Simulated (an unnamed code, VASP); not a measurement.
# CaH2S2: VASP beside the unnamed code, part 2 of 2

Wanted: the spread between two codes on one cell, functional and k mesh. Of the first pair: The structure shown is the start of the unnamed-code relaxation below; VASP solves that cell, so the two are compared at the walk's first step.

VASP 6.6.1 and the unnamed code.

So far: The starting structure; the unnamed code: relaxation, PBE; VASP: single point, PBE, start cell, pair 1.

### 3. VASP: single point, PBE, start cell, pair 1 (continued)

Level of this step: PBE; plane waves and PAW (Ca_sv, S, H) (VASP).

Numbers of over 12 decimals in the logs are rounded to 6 here.

OUTCAR, selected parts (step 3):

```text
ion  position               nearest neighbor table
   1  0.667  0.333  0.299-   2 2.82   2 2.82   2 2.82   3 2.82   3 2.82   3 2.82
   2  0.000  0.000  0.339-   4 1.14   1 2.82   1 2.82   1 2.82
   3  0.333  0.667  0.258-   5 1.14   1 2.82   1 2.82   1 2.82
   4  0.000  0.000  0.373-   2 1.14
   5  0.333  0.667  0.225-   3 1.14

  LATTYP: Found a hexagonal cell.
 ALAT       =     4.2699400000
 C/A-ratio  =     7.9191967569

 Subroutine GETGRP returns: Found 12 space group operations
 (whereof  6 operations were pure point group operations)

The static configuration has the point symmetry C_3v.
 The point group associated with its full space group is D_3d.

 Found      8 irreducible k-points:

   k-points           NKPTS =      8   k-points in BZ     NKDIM =      8   number of bands    NBANDS=     18

   dimension x,y,z NGX =    28 NGY =   28 NGZ =  224
   dimension x,y,z NGXF=    56 NGYF=   56 NGZF=  448

   ENCUT  =  400.0 eV  29.40 Ry    5.42 a.u.   6.96  6.96 55.14*2*pi/ulx,y,z

   NELECT =      24.0000    total number of electrons

 k-points in reciprocal lattice and weights: Automatic mesh
   0.00000000  0.00000000  0.00000000       0.020
   0.14285714  0.00000000  0.00000000       0.122
   0.28571429 -0.00000000  0.00000000       0.122
   0.42857143  0.00000000  0.00000000       0.122
   0.14285714  0.14285714  0.00000000       0.122
   0.28571429  0.14285714  0.00000000       0.245
   0.42857143  0.14285714  0.00000000       0.122
   0.28571429  0.28571429  0.00000000       0.122

 dipolmoment           0.000000      0.000000      0.000008 electrons x Angstroem

 average (electrostatic) potential at core
       1 -52.1630       2 -93.9855       3 -93.9856       4 -43.7316       5 -43.7319

 E-fermi :  -2.2585

 k-point     1 :       0.0000    0.0000    0.0000
  band No.  band energies     occupation
    ...
      8      -8.1933      2.00000
      9      -5.2526      2.00000
     10      -5.2526      2.00000
     11      -4.2478      2.00000
     12      -4.2478      2.00000
     13      -0.0852      0.00000
     14       0.1993      0.00000
     15       0.3693      0.00000
     16       0.9161      0.00000
     17       0.9161      0.00000
    ...

 k-point     2 :       0.1429    0.0000    0.0000
  band No.  band energies     occupation
    ...
      8      -8.2885      2.00000
      9      -5.3025      2.00000
     10      -5.2248      2.00000
     11      -4.6578      2.00000
     12      -4.3627      2.00000
     13       0.1865      0.00000
     14       0.4066      0.00000
     15       0.4783      0.00000
     16       0.6447      0.00000
     17       1.1336      0.00000
    ...

 k-point     3 :       0.2857   -0.0000    0.0000
  band No.  band energies     occupation
    ...
      8      -8.5004      2.00000
      9      -5.5780      2.00000
     10      -5.2582      2.00000
     11      -5.1496      2.00000
     12      -4.6126      2.00000
     13      -0.0216      0.00000
     14       0.9604      0.00000
     15       1.0133      0.00000
     16       1.1528      0.00000
     17       1.5845      0.00000
    ...

  Total        0.9785943      0.9785945     21.0874414     -0.0000000      0.0000000     -0.0000000
  in kB        2.9365413      2.9365421     63.2786683     -0.0000000      0.0000000     -0.0000000
  external PRESSURE =      23.0505839 kB  Pullay stress =       0.0000000 kB

  energy-cutoff  :      400.00
  volume of cell :      533.92
      direct lattice vectors                 reciprocal lattice vectors
     4.269940000  0.000000000  0.000000000     0.234195328  0.135212718  0.000000000
    -2.134970000  3.697877000  0.000000000     0.000000000  0.270425436  0.000000000
     0.000000000  0.000000000 33.814495000     0.000000000  0.000000000  0.029573116

 POSITION                                       TOTAL-FORCE (eV/Angst)
 -----------------------------------------------------------------------------------
      2.13497      1.23263     10.10436        -0.000000      0.000000      0.000000
      0.00000      0.00000     11.47215         0.000000      0.000000     -9.127091
      0.00000      2.46525      8.73657        -0.000000     -0.000000      9.127091
      0.00000      0.00000     12.60799         0.000000     -0.000000      9.236751
      0.00000      2.46525      7.60074        -0.000000      0.000000     -9.236751
 -----------------------------------------------------------------------------------
    total drift:                               -0.000000     -0.000021      0.000808

  FREE ENERGIE OF THE ION-ELECTRON SYSTEM (eV)
  ---------------------------------------------------
  free  energy   TOTEN  =       -19.8015863035 eV

  energy  without entropy=      -19.8015863035  energy(sigma->0) =      -19.80158630

 vacuum level on the upper side and lower side of the slab         1.027         1.027

 total charge
# of ion       s       p       d       tot
------------------------------------------
    1        2.033   5.859   0.228   8.120
    2        1.318   2.641   0.000   3.959
    3        1.318   2.641   0.000   3.959
    4        0.732   0.082   0.000   0.814
    5        0.732   0.082   0.000   0.814
--------------------------------------------------
tot          6.134  11.305   0.228  17.667

[... 3 further parts left out ...]
```

### 4. Differences

Known differences besides the potentials themselves: the unnamed code cuts the interaction across the vacuum, VASP repeats the sheet with a dipole correction (LDIPOL); the cutoff is 420 eV in the unnamed code and 400 eV in VASP. Total energies have different zeros and are not compared.

Forces (eV/Å; atoms numbered as in POSCAR):

```tsv
atom	unnamed code x, y, z	VASP x, y, z
Ca1	0.000, 0.000, 0.000	0.000, 0.000, 0.000
S2	0.000, 0.000, -9.466	0.000, 0.000, -9.127
S3	0.000, 0.000, 9.466	0.000, 0.000, 9.127
H4	0.000, 0.000, 9.557	0.000, 0.000, 9.237
H5	0.000, 0.000, -9.557	0.000, 0.000, -9.237
```

The forces differ by 170 meV/Å r.m.s., which is 3.6 % of the r.m.s. force of 4.742 eV/Å (both taken over all components). Where the cell holds vacuum, a pressure given here is an average over it and none of the material.

### 5. The unnamed code: relaxation, PBE

This run makes the geometry at which the two programs are then compared.

The structure compared here is the end of the unnamed-code relaxation.

This is the run of step 2 again, met here at its other cell.

### 6. VASP: single point, PBE, relaxed cell, pair 2

The same cell, functional, mesh and smearing now go to VASP, with its own data sets.

Contents of INCAR:

```
SYSTEM = CaH2S2
PREC = Accurate
ENCUT = 400
EDIFF = 1E-06
NELM = 120
ISMEAR = -1
SIGMA = 0.05
LREAL = .FALSE.
ALGO = Normal
GGA = PE
NBANDS = 18
LORBIT = 11
LWAVE = .FALSE.
LCHARG = .FALSE.
ISIF = 2
LDIPOL = .TRUE.
IDIPOL = 3
DIPOL = 0.5 0.5 0.299
LVHAR = .TRUE.
LASPH = .TRUE.
GGA_COMPAT = .FALSE.
EFERMI = MIDGAP
NELMDL = -8
KPAR = 2
```

Contents of POSCAR:

```
CaH2S2
1.0
    4.4121855135      0.0000000000      0.0000000000
   -2.2060927567      3.8210647409      0.0000000000
    0.0000000000      0.0000000000     33.8144952910
Ca S H
1 2 2
Direct
    0.6666666667      0.3333333333      0.2988175164
    0.0000000000      0.0000000000      0.3375986696
    0.3333333333      0.6666666667      0.2600363631
    0.0000000000      0.0000000000      0.3775107063
    0.3333333333      0.6666666667      0.2201243264
```

Contents of KPOINTS:

```
Automatic mesh
0
Gamma
7 7 1
0 0 0
```

PAW data sets: Ca_sv, S and H (PBE family, release 64).

On the command line:

```sh
$ mpirun -np 2 vasp_std
```

The log of the run:

```text
[... set-up lines as in an earlier step ...]
 entering main loop
       N       E                     dE             d eps       ncg     rms          rms(c)
DAV:   1     0.119864831458E+03    0.11986E+03   -0.84713E+03   400   0.731E+02
DAV:   2    -0.147250332269E+01   -0.12134E+03   -0.11923E+03   374   0.177E+02
DAV:   3    -0.214765994541E+02   -0.20004E+02   -0.19958E+02   432   0.606E+01
DAV:   4    -0.224335577639E+02   -0.95696E+00   -0.95582E+00   442   0.125E+01
[...]
DAV:  24    -0.214645019734E+02   -0.60255E-05   -0.90916E-08   270   0.115E-03    0.372E-04
DAV:  25    -0.214645041585E+02   -0.21851E-05   -0.46989E-08   310   0.716E-04    0.415E-04
DAV:  26    -0.214645047378E+02   -0.57934E-06   -0.57068E-09   340   0.382E-04
   1 F= -.21464505E+02 E0= -.21464505E+02  d E =-.355504E-17
```

Hardware: 2 MPI ranks of Intel Xeon Platinum 8375C at 2.90GHz (Ice Lake), shared host.

OUTCAR, selected parts (step 6):

```text
  Total       -0.0575178     -0.0575178     -0.2386744     -0.0000000      0.0000000      0.0000000
  in kB       -0.1616486     -0.1616486     -0.6707725     -0.0000000      0.0000000      0.0000000
  external PRESSURE =      -0.3313566 kB  Pullay stress =       0.0000000 kB

 POSITION                                       TOTAL-FORCE (eV/Angst)
 -----------------------------------------------------------------------------------
      2.20609      1.27369     10.10436        -0.000000     -0.000000     -0.000000
      0.00000      0.00000     11.41573         0.000000     -0.000000      0.071473
     -0.00000      2.54738      8.79300         0.000000     -0.000000     -0.071473
      0.00000      0.00000     12.76533         0.000000      0.000000     -0.055866
     -0.00000      2.54738      7.44339         0.000000     -0.000000      0.055866
 -----------------------------------------------------------------------------------
    total drift:                               -0.000000      0.000000     -0.000033

  FREE ENERGIE OF THE ION-ELECTRON SYSTEM (eV)
  ---------------------------------------------------
  free  energy   TOTEN  =       -21.4645047378 eV

  energy  without entropy=      -21.4645047378  energy(sigma->0) =      -21.46450474

[... 1 part as in an earlier step ...]

[... 2 further parts left out ...]
[key lines of the parts left out:]
E-fermi :  -2.3128
```

### 7. Differences

Both answers:

```tsv
quantity	unnamed code	VASP	difference
gap on the k mesh (eV)	3.850	3.871	-0.020
```

Forces (eV/Å; atoms numbered as in POSCAR):

```tsv
atom	unnamed code x, y, z	VASP x, y, z
Ca1	0.000, 0.000, 0.000	0.000, 0.000, 0.000
S2	0.000, 0.000, 0.008	0.000, 0.000, 0.071
S3	0.000, 0.000, -0.008	0.000, 0.000, -0.071
H4	0.000, 0.000, -0.007	0.000, 0.000, -0.056
H5	0.000, 0.000, 0.007	0.000, 0.000, 0.056
```

The forces differ by 29 meV/Å r.m.s., where the r.m.s. force is 0.004 eV/Å in the unnamed code and 0.033 eV/Å in VASP: the atoms lie near their places of rest in the unnamed code, so a percentage would say little (all taken over all components). A gap on the mesh is an upper bound, since the band edges may lie between its points. Where the cell holds vacuum, a pressure given here is an average over it and none of the material.

### 8. Outcome

```json
{"r.m.s. force difference (single point, PBE, start cell, pair 1)": "3.6 % of the r.m.s. force", "r.m.s. force difference (single point, PBE, relaxed cell, pair 2)": "29 meV/Å"}
```

What this shows: The r.m.s. force difference is 29 meV/Å (single point, PBE, relaxed cell, pair 2), beyond the 12 meV/Å picked in this series as the mark of a large difference. What causes the difference of the single point, PBE, start cell, pair 1 pair stays open here. What causes the difference of the single point, PBE, relaxed cell, pair 2 pair stays open here. Such differences can come from data sets, numerical settings and the points named under the comparisons, not from the functional's error against experiment.

[Lines on the potential files, build, host, timing and source positions are cut from VASP's logs without a mark.]

[Logs are printed without paths, hosts, clocks, repeated set-up lines and the standing remarks that a program may print on its own settings, such as how far it seeks lower states.]

[Hosts, paths, dates, database ids (printed as entryN), source tags and the programs' standing remarks are cut or masked in the printed files.]

[VASP runs that did not converge can be left out without a line of their own.]
